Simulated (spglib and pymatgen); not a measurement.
Space group I4/mmm (No. 139); a = b = 4.150 Å, c = 9.707 Å, α = β = γ = 90.00°

```csv
atom,site,symmetry,x,y,z
Lu,2a,4/mmm,0.0000,0.0000,0.0000
Si,4e,4mm,0.0000,0.0000,0.3825
Pt,4d,-4m2,0.0000,0.5000,0.2500
```

Problem. How many optical modes are there at Γ, of which symmetry, and which show in IR and Raman spectra?

Solution. Point group 4/mmm, 5 atoms in the primitive cell, 15 modes. Γ = A1g + B1g + 2Eg + 3A2u + 3Eu. Acoustic: A2u + Eu. IR active: 2A2u + 2Eu. Raman active: A1g + B1g + 2Eg. Silent: none. (Labels as in phonopy's character tables, standard setting.)

The structure is the DFT-relaxed one (GGA, GGA+U or r2SCAN) of Materials Project entry mp-7109. By spglib and pymatgen, symprec 0.01 Å.
